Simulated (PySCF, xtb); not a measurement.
CH6O3Si2, SMILES O[SiH](O)[SiH2]C=O. Other conformers were not sampled.

Harmonic wavenumbers (cm⁻¹) from GFN2-xTB (xtb 6.7.1) at its own minimum, in rising order: 44, 74, 99, 141, 187, 228, 313, 355, 382, 444, 469, 510, 592, 673, 713, 727, 763, 791, 796, 845, 885, 929, 1350, 1721, 2163, 2192, 2208, 2706, 3624, 3660.

Question: What does PBE-D3(BJ)/def2-SVP in PySCF give at its own minimum? (An estimate is asked for; the answer gives what the named calculation found.)

Answer: 60, 116, 133, 184, 215, 238, 326, 364, 415, 452, 552, 576, 678, 696, 742, 781, 831, 855, 881, 884, 928, 1051, 1333, 1692, 2139, 2163, 2170, 2769, 3442, 3740. Paired by order, the mean absolute difference is 49 cm⁻¹ and the zero-point energies are 43.7 and 44.9 kcal/mol.
